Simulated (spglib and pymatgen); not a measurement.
## PrInCu$_{5}$ structure problem

```cif
data_Cu20In4Pr4
_chemical_formula_sum 'Pr4 In4 Cu20'
_space_group_name_H-M_alt 'Pnma'
_space_group_IT_number 62
_space_group_name_Hall '-P 2ac 2n'
_cell_length_a 8.30849
_cell_length_b 5.06940
_cell_length_c 10.53408
_cell_angle_alpha 90.000
_cell_angle_beta 90.000
_cell_angle_gamma 90.000
loop_
_atom_site_label
_atom_site_type_symbol
_atom_site_symmetry_multiplicity
_atom_site_Wyckoff_symbol
_atom_site_fract_x
_atom_site_fract_y
_atom_site_fract_z
_atom_site_occupancy
Pr1 Pr 4 c 0.24362 0.75000 0.05837 1
In1 In 4 c 0.14026 0.25000 0.86057 1
Cu1 Cu 4 c 0.31839 0.25000 0.24473 1
Cu2 Cu 8 d 0.06737 0.00076 0.31296 1
Cu3 Cu 4 c 0.06085 0.25000 0.10876 1
Cu4 Cu 4 c 0.41672 0.25000 0.01540 1
```

Task: Compute the powder pattern for Fe Kα radiation (λ = 1.93735 Å).

Result: Simulated powder pattern, Fe Kα, λ = 1.93735 Å (kinematic, ideal powder, no thermal factors, no anomalous dispersion; the 30 strongest lines at most, above 1 %, up to 2θ = 90°):

```tsv
2θ (°)	d (Å)	I/Imax (%)	hkl
34.55	3.262	8.7	(202)
36.74	3.073	8.7	(211)
39.22	2.887	32	(013)
41.62	2.727	30	(113)
44.94	2.535	41	(020)
45.39	2.510	44	(104)
46.55	2.451	20	(302)
48.24	2.370	69	(213)
48.29	2.368	100	(311)
48.41	2.363	10	(121)
50.19	2.284	21	(022)
52.07	2.207	21	(312)
52.19	2.202	6.7	(122)
53.19	2.164	22	(220)
54.39	2.119	38	(221)
56.63	2.042	27	(105)
56.76	2.038	26	(401)
56.79	2.037	52	(214)
58.10	1.995	50	(123)
65.79	1.784	8.7	(124)
68.65	1.718	5.9	(106)
73.59	1.617	6.0	(206)
75.36	1.585	6.0	(502)
78.89	1.525	12	(324)
85.31	1.430	14	(233)
85.34	1.429	21	(331)
85.88	1.422	15	(126)
85.92	1.421	13	(117)
86.03	1.420	18	(415)
87.15	1.405	8.2	(504)
```

Coordinates from mp-1209796 of the Materials Project (computed, not measured). Worked out with spglib and pymatgen to 0.01 Å.
